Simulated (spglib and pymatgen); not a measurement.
Space group P2₁/c (No. 14); a = 7.3587 Å, b = 9.7980 Å, c = 8.3661 Å, α = 90.00°, β = 94.60°, γ = 90.00°

| atom | site | symmetry | x | y | z |
|---|---|---|---|---|---|
| Zn | 4e | 1 | 0.0949 | 0.3031 | 0.0433 |
| Tl | 4e | 1 | 0.6224 | 0.4133 | 0.2923 |
| S | 4e | 1 | 0.1062 | 0.5678 | 0.2681 |
| Cl | 4e | 1 | 0.3741 | 0.1804 | 0.4631 |
| O | 4e | 1 | 0.0474 | 0.4239 | 0.2290 |
| O | 4e | 1 | 0.7133 | 0.0734 | 0.1449 |
| O | 4e | 1 | 0.0399 | 0.1227 | 0.1343 |
| O | 4e | 1 | 0.1118 | 0.6487 | 0.1150 |

Task: Do the factor-group analysis of the Γ-point phonons.

Result: Point group 2/m, 32 atoms in the primitive cell, 96 modes. Γ = 24Ag + 24Bg + 24Au + 24Bu. Acoustic: Au + 2Bu. IR active: 23Au + 22Bu. Raman active: 24Ag + 24Bg. Silent: none. (Labels as in phonopy's character tables, standard setting.)

Coordinates from mp-23146 of the Materials Project (computed, not measured). By spglib and pymatgen, symprec 0.01 Å.
